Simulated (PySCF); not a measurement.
Gas-phase reaction: H₃SiSiCl₃ = SiHCl + SiH₂Cl₂

Energies from PySCF (xtb for GFN2), thermal terms from the rigid-rotor harmonic-oscillator model, ideal gas at 1 bar. † marks an energy on the PBE0/def2-TZVP geometry and frequencies; other levels use their own. MP2 freezes the core. 6-31G* has spherical d functions here. All species are closed-shell singlets. B3LYP is the form with VWN-RPA correlation. H₃SiSiCl₃, SiHCl: computed as isolated molecules; such fragments, hydroxides, amides, oligomers or adducts are transient or little studied in the gas. MP2 isn't extrapolated to the basis-set limit; its ΔH°(298 K) is 199.7 kJ in def2-SVP and 204.6 kJ in def2-TZVPP. The harmonic model lacks anharmonicity and excited electronic states, which grow with temperature; levels with a mode under 35 cm⁻¹ are left out. Internal rotation in H₃SiSiCl₃ is treated as a harmonic vibration of one conformer, which makes the entropy rough.

ΔH° and ΔS° at 298 K: B3LYP/def2-TZVP† 170 kJ, 162 J/K; GFN2-xTB 104 kJ, 147 J/K; HF/6-31G* 161 kJ, 167 J/K; MP2/def2-SVP† 200 kJ, 162 J/K; MP2/def2-TZVPP† 205 kJ, 162 J/K; PBE/def2-TZVP† 194 kJ, 162 J/K.

Q: With the heat capacities included, give log10 K (1 bar) at 1000, 1200, 1400, 2000, 2500 K from B3LYP/def2-TZVP†, GFN2-xTB, HF/6-31G*, MP2/def2-SVP†, MP2/def2-TZVPP†, PBE/def2-TZVP†.

A: 
| T (K) | B3LYP/def2-TZVP† | GFN2-xTB | HF/6-31G* | MP2/def2-SVP† | MP2/def2-TZVPP† | PBE/def2-TZVP† |
|---|---|---|---|---|---|---|
| 1000 | -0.8 | 1.9 | -0.1 | -2.4 | -2.6 | -2.1 |
| 1200 | 0.5 | 2.7 | 1.2 | -0.8 | -1.0 | -0.5 |
| 1400 | 1.5 | 3.2 | 2.1 | 0.4 | 0.2 | 0.6 |
| 2000 | 3.2 | 4.1 | 3.7 | 2.4 | 2.3 | 2.5 |
| 2500 | 3.9 | 4.5 | 4.4 | 3.3 | 3.2 | 3.4 |
